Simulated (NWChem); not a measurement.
System: C₂H₈BN; SMILES BN(C)C

```xyz
12

B      0.0000     0.0000     1.5437
H      1.0463     0.0000     2.1259
H     -1.0463     0.0000     2.1259
N      0.0000     0.0000     0.1507
C     -1.2171     0.0000    -0.6522
C      1.2171     0.0000    -0.6522
H     -1.2595     0.8870    -1.3004
H     -1.2595    -0.8870    -1.3004
H     -2.0909     0.0000     0.0014
H      1.2595    -0.8870    -1.3004
H      1.2595     0.8870    -1.3004
H      2.0909     0.0000     0.0014
```
Atoms are numbered in this order, from 1.

Results from NWChem. Structure relaxed at the B3LYP/6-31G* (spherical d) level. Vertical excitations in the gas phase; the lowest state need not have the same character in each row.

Among these, which level gives the highest value of “lowest excitation, singlet (eV)”?
A) Hartree-Fock/def2-SVP, TDHF
B) B3LYP/def2-SVP, full TDDFT
C) BHandHLYP/def2-SVP, full TDDFT
D) PBE/def2-SVP, full TDDFT

A, Hartree-Fock/def2-SVP, TDHF. Values: PBE/def2-SVP, full TDDFT 6.76; B3LYP/def2-SVP, full TDDFT 7.06; BHandHLYP/def2-SVP, full TDDFT 7.47; Hartree-Fock/def2-SVP, TDHF 8.12
